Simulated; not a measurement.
System: AlH2, charge 0, multiplicity 2. SMILES: [AlH2]
Structure (B3LYP-D3(BJ)/def2-TZVP minimum search):
```xyz
3

Al     0.0874     0.0163     0.0646
H     -0.3521    -1.4588    -0.3706
H     -0.7845     1.2463    -0.4697
```
Charge 0, spin multiplicity 2.

Quantity: enthalpy of formation at 298 K, in kcal/mol. Conventions: no dispersion term unless named; 6-311+G** with 5d, 6d on Na to Ar; LANL2DZ with its own core potentials from Na on; open shells spin-unrestricted; 6-31G* and kin with 6d, 5d where marked; non-relativistic; spin-orbit terms left out. First-principles rows: single points at B3LYP-D3(BJ) geometries, with unscaled harmonic terms from B3LYP/6-31G* at its own minima, enthalpies of formation by atomisation with measured atoms. The spin state of an ion or metal species was assumed, not searched.

| level | program | enthalpy of formation at 298 K (kcal/mol) |
|---|---|---|
| B3LYP/STO-3G | unnamed code | -22.0 |
| B3LYP/3-21G | unnamed code | 67.1 |
| B3LYP/LANL2DZ | unnamed code | 65.7 |
| B3LYP/6-31G | unnamed code | 70.2 |
| B3LYP/6-31G* | unnamed code | 63.2 |
| B3LYP/6-31+G* | unnamed code | 62.8 |
| B3LYP/6-31G** | unnamed code | 62.2 |
| B3LYP/def2-SVP | unnamed code | 62.1 |
| B3LYP/cc-pVDZ | unnamed code | 65.0 |
| B3LYP/6-311+G** | unnamed code | 62.8 |
| B3LYP/def2-TZVPD | unnamed code | 61.7 |

No value to compare with is used here. The 10 habitual levels span -22.0 (B3LYP/STO-3G) to 70.2 kcal/mol (B3LYP/6-31G); B3LYP/def2-TZVPD gives 61.7.

The sets are all those run for this method; runs whose electronic state is in doubt are left out.
